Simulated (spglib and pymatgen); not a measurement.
Simulated powder pattern, Fe Kα, λ = 1.93735 Å (kinematic, ideal powder, no thermal factors, no anomalous dispersion; the 14 strongest lines at most, above 1 %, up to 2θ = 90°):

```json
[
 {"2θ (°)": "33.89", "I/Imax (%)": "29"},
 {"2θ (°)": "34.87", "I/Imax (%)": "35"},
 {"2θ (°)": "36.89", "I/Imax (%)": "80"},
 {"2θ (°)": "42.27", "I/Imax (%)": "100"},
 {"2θ (°)": "43.08", "I/Imax (%)": "31"},
 {"2θ (°)": "50.24", "I/Imax (%)": "65"},
 {"2θ (°)": "59.96", "I/Imax (%)": "25"},
 {"2θ (°)": "62.61", "I/Imax (%)": "29"},
 {"2θ (°)": "65.72", "I/Imax (%)": "14"},
 {"2θ (°)": "68.29", "I/Imax (%)": "17"},
 {"2θ (°)": "73.80", "I/Imax (%)": "22"},
 {"2θ (°)": "85.48", "I/Imax (%)": "18"},
 {"2θ (°)": "87.09", "I/Imax (%)": "15"},
 {"2θ (°)": "88.91", "I/Imax (%)": "28"}
]
```

### Question
Which structure gives this pattern?
(A) CeSiNi4, Cmmm (No. 65), a = 5.0271 Å, b = 8.0697 Å, c = 4.0022 Å, α = β = γ = 90.00°
(B) CeNiC2, Amm2 (No. 38), a = 3.8631 Å, b = 4.5090 Å, c = 6.0589 Å, α = β = γ = 90.00°
(C) Ce4Ni3Bi8, P-4m2 (No. 115), a = b = 4.5633 Å, c = 19.3996 Å, α = β = γ = 90.00°
(D) Zr6NiBi2, P-62m (No. 189), a = b = 7.8928 Å, c = 3.7019 Å, α = β = 90.00°, γ = 120.00°

### Answer
C, Ce4Ni3Bi8, P-4m2 (No. 115), a = b = 4.5633 Å, c = 19.3996 Å, α = β = γ = 90.00°

Other candidates: Zr6NiBi2, DFT-relaxed, Materials Project mp-1205899; CeSiNi4, DFT-relaxed, Materials Project mp-1072537; CeNiC2, DFT-relaxed, Materials Project mp-19741.

Coordinates from mp-1227331 of the Materials Project (computed, not measured). Analysis: spglib and pymatgen, 0.01 Å.
